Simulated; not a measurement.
# Stack of W2NF2 MXene under WGe2N4, shifted by a third of the diagonal in a perpendicular field, part 2 of 2

Aim: how the stack of W2NF2 MXene under WGe2N4, shifted by a third of the diagonal screens a field along its normal, and what the field does to its bands. A positive field points along +c.

Plane-wave DFT, LDA, built-in PAW.

So far. Step 8 (Atoms held, field 0.3 V/Å): The dipole is 0.172 e·Å, 0.175 e·Å from its value without field.

## Step 9: Response, atoms held

This step: plane-wave DFT, LDA, built-in PAW; response to a field along the normal, atoms held.

The dipoles give the slope, and the difference of two potentials shows where the field is screened.

Numbers from this step:

```
equivalent conductor thickness p/(ε₀AE) : 14.63 Å
distance between the outer atoms        : 15.89 Å
```

Dipole of the cell against applied field:

```
applied field (V/Å)  dipole of the cell (e·Å)
             -0.050                   -0.0317
              0.000                  -0.00267
              0.050                    0.0263
              0.100                    0.0554
              0.200                     0.114
              0.300                     0.172
```

Local field over the applied field, running mean. From the potentials at -0.05 and 0.05 V/Å; running mean over 2.5 Å. Local field over applied field against z:

```
z (Å)  local field over applied field
  4.5                           1.000
  5.0                           1.000
  5.5                           0.999
  6.0                           0.996
  6.5                           0.985
  7.0                           0.948
  7.5                           0.859
  8.0                           0.727
  8.5                           0.574
  9.0                           0.418
  9.5                           0.267
 10.0                           0.157
 10.5                          0.0865
 11.0                          0.0398
 11.5                         0.00428
 12.0                        -0.00434
 12.5                          0.0139
 13.0                          0.0540
 13.5                           0.104
 14.0                           0.180
 14.5                           0.291
 15.0                           0.404
 15.5                           0.468
 16.0                           0.474
 16.5                           0.426
 17.0                           0.326
 17.5                           0.231
 18.0                           0.168
 18.5                           0.143
 19.0                           0.134
 19.5                           0.131
 20.0                           0.107
 20.5                          0.0827
 21.0                          0.0669
 21.5                          0.0735
 22.0                          0.0928
 22.5                           0.123
 23.0                           0.137
 23.5                           0.142
 24.0                           0.154
 24.5                           0.199
 25.0                           0.291
 25.5                           0.439
 26.0                           0.616
 26.5                           0.777
 27.0                           0.901
 27.5                           0.965
 28.0                           0.989
 28.5                           0.997
 29.0                           0.999
 29.5                           1.000
```

The induced electron density oscillates, so the rows of the table below give means over windows of 1 Å about each position, cut where the curve ends. Its maxima inside the range that stand out by 2 % of the span (Å: e/Å³ per V/Å): 8.5: 0.00357, 9.2: 0.00213, 10.2: 0.00148, 12.1: 7.0e-5, 14.3: 4.5e-5, 15.0: -0.00139, 16.7: 0.00327, 17.7: 0.00166, 19.1: 0.00117, 19.9: 0.00151, 21.7: 4.0e-4, 22.7: 3.4e-4, 24.0: 0.00213, 25.0: -6.4e-4. Its minima: 8.9: 0.00157, 9.6: -9.7e-5, 11.7: -1.0e-4, 13.6: -0.00141, 14.7: -0.00194, 15.4: -0.00278, 17.4: 7.6e-4, 18.4: -0.00197, 19.6: -3.9e-4, 20.5: -3.9e-4, 22.3: -0.00167, 23.2: -0.00118, 24.7: -0.00174, 25.7: -0.00379.

Electrons, planar mean, per unit field. Table of induced electron density by z; means over each step:

z (Å), induced electron density (e/Å³ per V/Å) and a bar from the least value:
```
        5    0.00000 #################
        6    0.00002 #################
        7    0.00026 ##################
        8    0.00221 ##############################
        9    0.00188 ############################
       10    0.00086 ######################
       11    0.00040 ###################
       12   -0.00004 #################
       13   -0.00058 #############
       14   -0.00071 #############
       15   -0.00199 #####
       16    0.00038 ###################
       17    0.00208 #############################
       18   -0.00035 ###############
       19    0.00040 ###################
       20    0.00041 ###################
       21   -0.00009 ################
       22   -0.00035 ###############
       23   -0.00054 ##############
       24    0.00090 ######################
       25   -0.00166 #######
       26   -0.00285 
       27   -0.00058 #############
       28   -0.00005 #################
       29    0.00000 #################
```

By hand: between -0.05 and 0.05 V/Å the dipole changes by 0.05799 e·Å, a slope of 0.5799 e·Å²/V. A perfect conductor of thickness t has p = ε₀AEt, so t = 180.95 × 0.5799 / 7.178 = 14.62 Å (e/ε₀ = 180.95 V·Å, A in Å²).

The induced dipole is that of a conductor 14.63 Å thick.

## Step 10: Field on, atoms free, field 0.1 V/Å

This step: plane-wave DFT, LDA, built-in PAW.

Now the atoms may follow the field. A weak field makes forces of meV/Å to tens of meV/Å, so the force tolerance is set well below the usual one.

The input, input.yaml:

```yaml
crystal:
  lattice:
    - [2.8788847467, 0.0, 0.0]
    - [-1.4394423734, 2.4931873252, 0.0]
    - [0.0, 0.0, 33.8938388385]
  atoms:
    - { symbol: F, position: [0.3333333333, 0.6666666667, 0.2655349854] }
    - { symbol: W, position: [0.6666666667, 0.3333333333, 0.3096457451] }
    - { symbol: "N", position: [0.0, 0.0, 0.3512113033] }
    - { symbol: W, position: [0.3333333333, 0.6666666667, 0.3927805606] }
    - { symbol: F, position: [0.6666666667, 0.3333333333, 0.4368602575] }
    - { symbol: "N", position: [0.3333333333, 0.6666666667, 0.5133932915] }
    - { symbol: Ge, position: [0.6666666667, 0.3333333333, 0.5328847252] }
    - { symbol: "N", position: [0.6666666667, 0.3333333333, 0.5874622626] }
    - { symbol: W, position: [0.3333333333, 0.6666666667, 0.6239151795] }
    - { symbol: "N", position: [0.6666666667, 0.3333333333, 0.6603683721] }
    - { symbol: Ge, position: [0.6666666667, 0.3333333333, 0.7149414484] }
    - { symbol: "N", position: [0.3333333333, 0.6666666667, 0.7344650146] }
kpoints:
  mp_grid: { grid: [12, 12, 1] }
hamiltonian:
  xc: lda
scf:
  occupations: { method: fermi_dirac, width: 0.02585 }
  convergence: { dr2_threshold: 1.0e-10 }
efield:
  axis: 3
  dipole_correction: true
  ramp_position: 0.9531
  ramp_width: 0.098
  amplitude: 0.1
relax:
  f_tol: 0.001
  max_steps: 60
output:
  write_potential: true
  write_density: true
  volumetric_format: npy
```

Run with:

```console
> dft run input.yaml --threads 4 --pin off --max-ram 12288MiB --backend cpu --events-out ev --progress --plain --runs-dir out
```

Run time: 65 s. Hardware: 4 threads of AMD EPYC 7R43, shared host; peak memory 0.76 GiB.

The steps of the relaxation:

```
step  energy less that of the first step (eV)  largest force component (eV/Å)
   1                                   0.0000                          0.0683
   2                                  -0.0002                          0.0274
   3                                  -0.0003                          0.0059
   4                                  -0.0003                          0.0092
   5                                  -0.0003                          0.0006
```

The run keeps the 6 symmetry operations that it works with, so distortions that break them were not tested.

Final coordinates:

```cif
data_structure
_symmetry_space_group_name_H-M 'P 1'
_symmetry_Int_Tables_number 1
_cell_length_a 2.8789
_cell_length_b 2.8789
_cell_length_c 33.8938
_cell_angle_alpha 90.000
_cell_angle_beta 90.000
_cell_angle_gamma 120.000
_cell_volume 243.28
loop_
_atom_site_label
_atom_site_type_symbol
_atom_site_fract_x
_atom_site_fract_y
_atom_site_fract_z
_atom_site_occupancy
F1 F 0.33333 0.66667 0.26550 1
W2 W 0.66667 0.33333 0.30969 1
N3 N 0.00000 0.00000 0.35129 1
W4 W 0.33333 0.66667 0.39297 1
F5 F 0.66667 0.33333 0.43698 1
N6 N 0.33333 0.66667 0.51331 1
Ge7 Ge 0.66667 0.33333 0.53286 1
N8 N 0.66667 0.33333 0.58740 1
W9 W 0.33333 0.66667 0.62386 1
N10 N 0.66667 0.33333 0.66031 1
Ge11 Ge 0.66667 0.33333 0.71492 1
N12 N 0.33333 0.66667 0.73438 1
```

Numbers from this step:

```
energy at zero smearing : -42278.6668 eV
dipole along the normal : 0.05905 e·Å
```

The relaxation took 5 steps and lowered the energy by 2.8e-4 eV; the largest force on the free atoms ends at 6.0e-4 eV/Å.

The dipole is 0.0591 e·Å, 0.0617 e·Å from its value without field.

## Step 11: Field on, atoms free, field -0.1 V/Å

The opposite sign, again from the field-free geometry; the difference of the two cancels what relaxes without a field.

Changes to input.yaml since step 10:

```diff
@@ -30,3 +30,3 @@
   ramp_width: 0.098
-  amplitude: 0.1
+  amplitude: -0.1
 relax:
```

Wall time 60 s (4 threads); peak memory 0.76 GiB; 3.8 min of CPU time.

The steps of the relaxation:

```
step  energy less that of the first step (eV)  largest force component (eV/Å)
   1                                   0.0000                          0.0714
   2                                  -0.0003                          0.0276
   3                                  -0.0003                          0.0075
   4                                  -0.0003                          0.0025
   5                                  -0.0003                          0.0006
```

The run keeps the 6 symmetry operations that it works with, so distortions that break them were not tested.

Final coordinates:

```xyz
12
Lattice="2.8789 0.0000 0.0000 -1.4394 2.4932 0.0000 0.0000 0.0000 33.8938" Properties=species:S:1:pos:R:3
F     0.0000    1.6621    9.0038
W     1.4394    0.8311   10.4962
N     0.0000    0.0000   11.9088
W     0.0000    1.6621   13.3191
F     1.4394    0.8311   14.8157
N     0.0000    1.6621   17.3985
Ge    1.4394    0.8311   18.0569
N     1.4394    0.8311   19.9078
W     0.0000    1.6621   21.1432
N     1.4394    0.8311   22.3789
Ge    1.4394    0.8311   24.2274
N     0.0000    1.6621   24.8913
```

This step gave:

```
energy at zero smearing : -42278.6674 eV
dipole along the normal : -0.06467 e·Å
```

The relaxation took 5 steps and lowered the energy by 3.0e-4 eV; the largest force on the free atoms ends at 6.3e-4 eV/Å.

The dipole is -0.0647 e·Å, -0.0620 e·Å from its value without field.

## Step 12: Response, atoms relaxed

This step: plane-wave DFT, LDA, built-in PAW; response to a field along the normal, atoms relaxed.

The same analysis on the two relaxed runs holds the ionic part too; their mesh is coarser, so small differences from the held value can come from that.

This step gave:

* equivalent conductor thickness p/(ε₀AE): 15.59 Å

Table of dipole of the cell by applied field:

```
applied field (V/Å)  dipole of the cell (e·Å)
            -0.1000                   -0.0647
             0.1000                    0.0591
```

Local field over the applied field, running mean. From the potentials at -0.1 and 0.1 V/Å; running mean over 2.5 Å. Local field over applied field against z:

```
z (Å)  local field over applied field
  4.5                           1.000
  5.0                           1.000
  5.5                           0.999
  6.0                           0.995
  6.5                           0.979
  7.0                           0.874
  7.5                           0.727
  8.0                           0.802
  8.5                           0.585
  9.0                           0.353
  9.5                           0.237
 10.0                           0.134
 10.5                          -0.137
 11.0                        -0.00230
 11.5                         -0.0158
 12.0                         -0.0240
 12.5                          0.0185
 13.0                         -0.0991
 13.5                         -0.0661
 14.0                           0.234
 14.5                           0.228
 15.0                           0.357
 15.5                           0.583
 16.0                           0.581
 16.5                           0.333
 17.0                           0.207
 17.5                         0.00674
 18.0                          0.0506
 18.5                         -0.0150
 19.0                         0.00131
 19.5                           0.221
 20.0                           0.202
 20.5                         0.00801
 21.0                         0.00488
 21.5                        -0.00485
 22.0                          0.0820
 22.5                           0.241
 23.0                           0.140
 23.5                         -0.0478
 24.0                          0.0554
 24.5                          0.0232
 25.0                           0.103
 25.5                           0.422
 26.0                           0.733
 26.5                           0.832
 27.0                           0.914
 27.5                           0.969
 28.0                           0.990
 28.5                           0.997
 29.0                           0.999
 29.5                           1.000
```

The induced electron density oscillates, so the rows of the table below give means over windows of 1 Å about each position, cut where the curve ends. Its maxima inside the range that stand out by 2 % of the span (Å: e/Å³ per V/Å): 8.8: 0.0596, 11.4: 0.0120, 14.5: 0.0537, 16.5: 0.00186, 18.2: 0.113, 20.2: 8.9e-4, 21.6: 0.0160, 22.7: 0.00629, 24.4: 0.123. Its minima: 9.3: -0.0571, 12.3: -0.0117, 15.1: -0.0595, 17.8: -0.115, 19.6: -0.00636, 20.6: -0.0152, 22.2: -0.00112, 24.0: -0.120.

Electrons, planar mean, per unit field. Induced electron density against z; means over each step:

```
z (Å)  induced electron density (e/Å³ per V/Å)
    5                                   1.4e-6
    6                                   2.0e-5
    7                                   3.8e-4
    8                                   0.0116
    9                                  0.00228
   10                                  -0.0103
   11                                  0.00605
   12                                 -0.00194
   13                                 -0.00359
   14                                   0.0180
   15                                  -0.0162
   16                                 -0.00405
   17                                 -0.00445
   18                                 -0.00565
   19                                  0.00815
   20                                 -0.00330
   21                                 -0.00397
   22                                  0.00578
   23                                   6.7e-4
   24                                  -0.0212
   25                                   0.0244
   26                                 -0.00219
   27                                  -5.1e-4
   28                                  -5.0e-5
   29                                  -3.7e-6
```

The induced dipole is that of a conductor 15.59 Å thick.

## Step 13: A changed input: kpoints.mp_grid.shift = [0.5, 0.5, 0.0]

This step: plane-wave DFT, LDA, built-in PAW.

A run with a changed input: it repeats the earlier run at 0.05 V/Å with kpoints.mp_grid.shift to [0.5, 0.5, 0.0].

Changes to input.yaml since step 11:

```diff
@@ -19,3 +19,6 @@
 kpoints:
-  mp_grid: { grid: [12, 12, 1] }
+  mp_grid: { grid: [18, 18, 1], shift: [0.5, 0.5, 0.0] }
+  band_path:
+    path: [[0, 0, 0], [0.5, 0, 0], [0.33333333, 0.33333333, 0], [0, 0, 0]]
+    npoints: 16
 hamiltonian:
@@ -28,8 +31,5 @@
   dipole_correction: true
-  ramp_position: 0.9531
-  ramp_width: 0.098
-  amplitude: -0.1
-relax:
-  f_tol: 0.001
-  max_steps: 60
+  ramp_position: 0.97
+  ramp_width: 0.06
+  amplitude: 0.05
 output:
```

The job ended after 1.9 min (4 threads; peak memory 1.7 GiB).

This step gave:

```yaml
energy_at_zero_smearing: -42278.6953 eV
dipole_along_the_normal: 0.02635 e·Å
```

Deep bands are left out, so band numbers here count from the lowest band kept and differ from the log's. Electronic bands along the path, in eV, zero at the Fermi level; # counts the bands kept:

```
  point    #20    #21    #22    #23    #24    #25   #26   #27
      Γ  -1.57  -1.57  -1.02  -0.77  -0.14  -0.14  0.61  0.61
halfway  -1.94  -1.76  -1.05  -0.37   0.18   0.84  1.13  1.18
      M  -2.43  -2.07   1.31   1.55   2.00   2.16  2.36  2.61
halfway  -1.79  -1.68   0.70   0.96   1.35   1.48  2.36  2.41
      K  -1.14  -0.56  -0.52  -0.51   1.01   1.02  1.52  2.37
halfway  -2.57  -1.96  -1.41  -0.82   0.83   1.43  1.52  1.66
      Γ  -1.57  -1.57  -1.02  -0.77  -0.14  -0.14  0.61  0.61
```

```
                     quantity  this run  earlier run  difference
dipole along the normal (e·Å)   0.02635      0.02633      1.8e-5
```

The dipole moves by under 0.5 % or 5e-5 e·Å. The run took 20 SCF cycles against 23.

Of the bands kept, 4 cross the Fermi level on this path.

## Step 14: A changed input

Another changed input: it repeats the earlier run at 0.05 V/Å with kpoints.mp_grid.grid from [18, 18, 1] to [22, 22, 1] and scf.occupations.width from 0.02585 to 0.005.

Changes to input.yaml since step 13:

```diff
@@ -19,3 +19,3 @@
 kpoints:
-  mp_grid: { grid: [18, 18, 1], shift: [0.5, 0.5, 0.0] }
+  mp_grid: { grid: [22, 22, 1] }
   band_path:
@@ -26,3 +26,3 @@
 scf:
-  occupations: { method: fermi_dirac, width: 0.02585 }
+  occupations: { method: fermi_dirac, width: 0.005 }
   convergence: { dr2_threshold: 1.0e-10 }
```

Wall time 90 s (4 threads); peak memory 1.2 GiB.

This step gave:

| Property | Result |
| --- | --- |
| energy at zero smearing | -42278.6911 eV |
| dipole along the normal | 0.02633 e·Å |

Electronic bands along the path, in eV, zero at the Fermi level:

```
  point  band 52  band 53  band 54  band 55  band 56  band 57  band 58  band 59
      Γ    -1.49    -1.49    -0.94    -0.69    -0.06    -0.06     0.69     0.69
halfway    -1.85    -1.68    -0.97    -0.29     0.26     0.93     1.21     1.26
      M    -2.35    -1.99     1.39     1.63     2.08     2.24     2.44     2.69
halfway    -1.71    -1.60     0.78     1.05     1.43     1.55     2.44     2.49
      K    -1.06    -0.48    -0.44    -0.43     1.09     1.09     1.59     2.45
halfway    -2.49    -1.88    -1.33    -0.74     0.91     1.51     1.59     1.74
      Γ    -1.49    -1.49    -0.94    -0.69    -0.06    -0.06     0.69     0.69
```

```
                     quantity  this run  earlier run  difference
dipole along the normal (e·Å)   0.02633      0.02633      1.1e-6
```

The dipole moves by under 0.5 % or 5e-5 e·Å. The run took 24 SCF cycles against 23.

Of the bands kept, 4 cross the Fermi level on this path.

## Step 15: Summary of results

- gap without field: none
- work function, upper face: 5.26 eV
- step between the vacuum levels: 0.0674 eV
- equivalent conductor thickness, atoms held: 14.6 Å
- equivalent conductor thickness, atoms relaxed: 15.6 Å

In words: The induced dipole equals that of a perfect conductor 14.63 Å thick, while the outer atoms lie 15.89 Å apart. The two faces differ: the vacuum level above lies 0.07 eV higher than the one below. Letting the atoms follow the field adds 0.97 Å to the equivalent conductor thickness: the ionic part of the response. There is no gap over 0.03 eV, with or without the field. The first relaxation ran with spin and lost its moment, and the later runs have none; other magnetic states were not tried. Spin-orbit coupling is left out, which matters for the bands of elements this heavy. The outer anions sit over the metal atoms, one of several polytypes of such layers and not the lowest for every compound. The MXene's terminations sit over the metal atoms of its far layer; the site over carbon or nitrogen, which some compounds prefer, was not run.

[Logs are printed without paths, hosts, clocks, repeated set-up lines and the standing remarks that a program may print on its own settings, such as how far it seeks lower states.]

[Hosts, paths, dates, database ids (printed as entryN), source tags and the programs' standing remarks are cut or masked in the printed files.]

[Maps of the electrostatic potential energy from the program leave out the sawtooth potential of an applied field or a dipole correction, so their vacuum need not be flat; planar profiles and work functions include it.]
